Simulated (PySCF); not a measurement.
diethyl selenide (C4H10Se), SMILES CC[Se]CC. Geometry: B3LYP-D3(BJ)/def2-SVP. Other conformers were not sampled.

Computed equilibrium geometry at B3LYP-D3(BJ)/def2-SVP (PySCF confirms it by a frequency run) as bond lengths and angles (one conformer of several):
Atoms: C1 C2 Se3 C4 C5 H6 H7 H8 H9 H10 H11 H12 H13 H14 H15. Bonds (Å): C1–C2 1.523, C1–H6 1.101, C1–H7 1.102, C1–H8 1.102, C2–Se3 1.976, C2–H9 1.101, C2–H10 1.100, Se3–C4 1.973, C4–C5 1.523, C4–H11 1.101, C4–H12 1.101, C5–H13 1.101, C5–H14 1.101, C5–H15 1.104. Bond angles (°): C2–C1–H6 111.4, C2–C1–H7 111.3, C2–C1–H8 110.5, H6–C1–H7 107.9, H6–C1–H8 107.9, H7–C1–H8 107.7, C1–C2–Se3 110.5, C1–C2–H9 111.2, C1–C2–H10 110.9, Se3–C2–H9 107.5, Se3–C2–H10 108.4, H9–C2–H10 108.2, C2–Se3–C4 97.4, Se3–C4–C5 114.6, Se3–C4–H11 107.3, Se3–C4–H12 104.3, C5–C4–H11 111.7, C5–C4–H12 111.2, H11–C4–H12 107.1, C4–C5–H13 111.1, C4–C5–H14 111.6, C4–C5–H15 110.6, H13–C5–H14 107.7, H13–C5–H15 108.2, H14–C5–H15 107.4.
